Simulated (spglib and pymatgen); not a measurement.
Space group P4/mmm (No. 123); a = 2.5018 Å, b = 2.5018 Å, c = 18.1768 Å, α = 90.00°, β = 90.00°, γ = 90.00°

```csv
atom,site,symmetry,x,y,z
Fe,2g,4mm,0.0000,0.0000,0.1044
Fe,2g,4mm,0.0000,0.0000,0.3013
Fe,1b,4/mmm,0.0000,0.0000,0.5000
Fe,1c,4/mmm,0.5000,0.5000,0.0000
Ni,2h,4mm,0.5000,0.5000,0.2029
Ni,2h,4mm,0.5000,0.5000,0.4002
```

Problem. Expand the sites to the full conventional cell.

Solution. 10 atoms, in fractional coordinates:

```
atom       x       y       z
----  ------  ------  ------
Fe    0.0000  0.0000  0.1044
Fe    0.0000  0.0000  0.8956
Fe    0.0000  0.0000  0.3013
Fe    0.0000  0.0000  0.6987
Fe    0.0000  0.0000  0.5000
Fe    0.5000  0.5000  0.0000
Ni    0.5000  0.5000  0.2029
Ni    0.5000  0.5000  0.7971
Ni    0.5000  0.5000  0.4002
Ni    0.5000  0.5000  0.5998
```

Coordinates from mp-1225009 of the Materials Project (computed, not measured). (spglib and pymatgen; tolerance 0.01 Å.)
